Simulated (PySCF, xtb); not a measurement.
SiH2I2, SMILES I[SiH2]I. Atoms are numbered in the order given.

```xyz
5

Si     0.0000     0.0000     1.1740
I      2.0211     0.0000    -0.1929
I     -2.0211     0.0000    -0.1929
H      0.0000     1.2307     2.0074
H      0.0000    -1.2307     2.0074
```
Charge 0, spin multiplicity 1.

Geometry: PBE0-D3(BJ)/def2-SVP. The isomer is the one that the SMILES or the coordinates give; other isomers of the formula were not compared. The def2 effective core potentials stand for the cores of I; spin–orbit coupling is left out.

Method: C-PCM-M06-2X/def2-SVP (PySCF).

The values are the electrostatic part of the solvation free energy, E(continuum) − E(gas) at the gas-phase geometry, in a cavity of scaled van der Waals radii (PySCF's table); cavitation and dispersion terms are not included. In vacuum the orbital gap is 8.11 eV. The dipole moment in vacuum is 1.15 D.

Computed values in water (ε = 78.36), n-hexane (ε = 1.88), N,N-dimethylformamide (ε = 37.22):
| solvent | ε | ΔG(elec) (kcal/mol) | dipole (D) | gap (eV) |
|---|---|---|---|---|
| water | 78.36 | -1.6 | 1.67 | 8.23 |
| n-hexane | 1.88 | -0.7 | 1.36 | 8.16 |
| N,N-dimethylformamide | 37.22 | -1.6 | 1.66 | 8.23 |

For comparison, GFN2-xTB/ALPB(water) (xtb, at the GFN2-xTB geometry, all terms of that model) gives -2.6 kcal/mol.
